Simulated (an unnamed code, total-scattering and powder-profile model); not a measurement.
**What differs between two samples of TiGeBi?**

Space group P4/nmm (no. 129, origin choice 1), a = 3.7671 Å, c = 8.2646 Å.

| site | atom | x | y | z |
| --- | --- | --- | --- | --- |
| 2c | Bi | 0 | 1/2 | 0.3768 |
| 2a | Ge | 1/2 | 1/2 | 0 |
| 2c | Ti | 0 | 1/2 | 0.7612 |

The structure is made up (other elements in a known structure type) and was relaxed with DFT (PBEsol) in that symmetry; it need not be stable.

Simulated profile: kinematic lines, pseudo-Voigt shape with a Gaussian part from the instrument and a Lorentzian part 0.9λ/(D cos θ) + 4ε tan θ from the sample; no absorption or asymmetry.

Set-up: Cu Kα1+Kα2 X-rays, λ = 1.5406 Å (Kα1); 10° to 80° in steps of 0.01°; instrument width H² = U tan²θ + V tan θ + W with U = 0.013, V = -0.002, W = 0.00826 deg²; strongest peak 3000 counts, Poisson noise, background 5 % of it at low angle.

Reference scan (large, strain-free, randomly oriented crystallites), peaks as picked:

```
2θ (°)  height  FWHM (°)
10.704    40.3     0.097
21.521     2.1     0.141
25.981    38.3     0.125
32.135   100.0     0.138
32.472    23.1     0.134
33.623    30.4     0.138
35.381    78.8     0.149
40.251    15.5     0.108
40.533    42.8     0.158
43.794     1.9     0.123
47.438     1.9     0.235
48.279    32.4     0.118
48.391    17.2     0.032
49.607     2.8     0.133
55.619    10.1     0.185
56.294    20.4     0.112
56.460    10.7     0.056
59.174    28.3     0.110
59.353    22.6     0.103
59.556     7.1     0.051
61.178     8.6     0.117
61.343     4.5     0.064
64.819    16.6     0.113
64.999     8.9     0.081
```

Second sample, same set-up:

```
2θ (°)  height  FWHM (°)
10.614    40.6     0.100
21.401     2.1     0.126
25.893    38.7     0.124
32.042   100.0     0.142
32.392    23.4     0.142
33.531    31.3     0.143
35.288    81.0     0.147
40.159    15.3     0.110
40.447    43.0     0.157
43.682     1.8     0.137
47.358     2.8     0.114
48.190    33.7     0.112
49.530     3.1     0.128
55.544    10.6     0.203
56.220    21.4     0.113
56.370    10.6     0.063
59.094    28.9     0.111
59.280    23.5     0.100
59.461     6.7     0.060
61.106     8.9     0.114
64.731    17.5     0.114
64.930     8.1     0.087
66.451     2.5     0.121
67.131     1.9     0.133
```

Picked widths are read at half the prominence, so those of peaks with close neighbours or at the end of the range are artefacts.

With this source every line has a Kα2 partner of half the height 0.285° tan θ higher; where the pair is resolved both are picked and the widths read narrow. Widths of the Kα1 components of isolated lines, as a doublet fit would give them without noise (reference, second sample): 001 0.090° and 0.090°, 101 0.092° and 0.092°, 102 0.094° and 0.094°, 003 0.094° and 0.094°, 110 0.094° and 0.094°, 111 0.095° and 0.095°, 113 0.100° and 0.100°, 200 0.100° and 0.100°, 201 0.101° and 0.101°, 114 0.104° and 0.104°, 105 0.108° and 0.108°, 213 0.111° and 0.111°.

Q: Name the cause of the difference and estimate its size.

Widths and heights agree; positions don't:

| hkl | 2θ ref (°) | shift (°) | shift / cos θ |
| --- | --- | --- | --- |
| 001 | 10.704 | -0.090 | -0.091 |
| 101 | 25.981 | -0.088 | -0.091 |
| 102 | 32.135 | -0.093 | -0.097 |
| 003 | 32.472 | -0.080 | -0.084 |
| 110 | 33.623 | -0.092 | -0.096 |
| 111 | 35.381 | -0.092 | -0.097 |
| 113 | 47.438 | -0.081 | -0.088 |
| 200 | 48.279 | -0.088 | -0.097 |
| 201 | 49.607 | -0.078 | -0.085 |
| 114 | 56.294 | -0.074 | -0.084 |
| 105 | 61.178 | -0.072 | -0.084 |
| 213 | 64.819 | -0.088 | -0.104 |
| 115 | 66.532 | -0.081 | -0.097 |
| 204 | 67.195 | -0.063 | -0.076 |
| 220 | 70.664 | -0.080 | -0.098 |
| 106 | 73.080 | -0.079 | -0.099 |
| 116 | 78.048 | -0.070 | -0.091 |

A zero error is the same at all angles, a displaced sample goes as −2s cos θ/R and a changed cell grows as tan θ.

The simulation used sample displaced by +0.2 mm (radius 240 mm).

The run (unnamed code, cell relaxation, PBEsol, TiGeBi, 6 atoms, k-mesh 7×7×3, cutoff 420 eV) took 20 s on 4 threads of Arm Neoverse N1, shared host.

[Logs are printed without paths, hosts, clocks, repeated set-up lines and the standing remarks that a program may print on its own settings, such as how far it seeks lower states.]

[A formula made up here can match a known compound.]
